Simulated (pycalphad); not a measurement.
An equivalent pycalphad script:

```python
from pycalphad import Database, equilibrium, calculate, variables as v
import numpy as np
db = Database('COST507.tdb')
comps = ['MG', 'AL', 'VA']
phases = ['ALMG_BETA', 'ALMG_EPS', 'ALMG_GAMMA', 'FCC_A1', 'HCP_A3', 'LIQUID']
eq = equilibrium(db, comps, phases, {v.X('AL'): 0.0602, v.T: np.arange(1050, 349, -25), v.P: 101325, v.N: 1}, output=['HM', 'SM'])
```

All values are pycalphad results on the COST 507 light-alloy database (1999) (1 atm), not direct measurements. The data set is of 1999 and partly superseded. Amounts are mole fractions of atoms. Diffusion is slow at the low end, where real alloys seldom reach equilibrium.

Results at three of the temperatures:

```
T = 950.00 K, P = 101325 Pa, N = 1 mol of atoms
G = -44977 J/mol, H = 26601 J/mol, S = 75.35 J/(mol K)  (SER reference)
chemical potentials (J/mol): Mg -43822, Al -63007
phase             fraction      x(Mg)      x(Al)
LIQUID              1.0000     0.9398     0.0602
```

```
T = 900.00 K, P = 101325 Pa, N = 1 mol of atoms
G = -41256 J/mol, H = 24901 J/mol, S = 73.51 J/(mol K)  (SER reference)
chemical potentials (J/mol): Mg -40134, Al -58761
phase             fraction      x(Mg)      x(Al)
LIQUID              1.0000     0.9398     0.0602
```

```
T = 850.00 K, P = 101325 Pa, N = 1 mol of atoms
G = -37786 J/mol, H = 17638 J/mol, S = 65.20 J/(mol K)  (SER reference)
chemical potentials (J/mol): Mg -37022, Al -49709
phase             fraction      x(Mg)      x(Al)
HCP_A3              0.7307     0.9641     0.0359
LIQUID              0.2693     0.8738     0.1262
```

Changes of the phase set, refined by bisection:

```tsv
T (K)	phases above	phases below
888.8	liquid	hcp + liquid
799.5	hcp + liquid	hcp
578.7	hcp	ALMG_GAMMA + hcp
```

Database names, with the compositions (at.%) that they take in these runs: ALMG_GAMMA: Mg 59 Al 41. HCP_A3 is hcp.
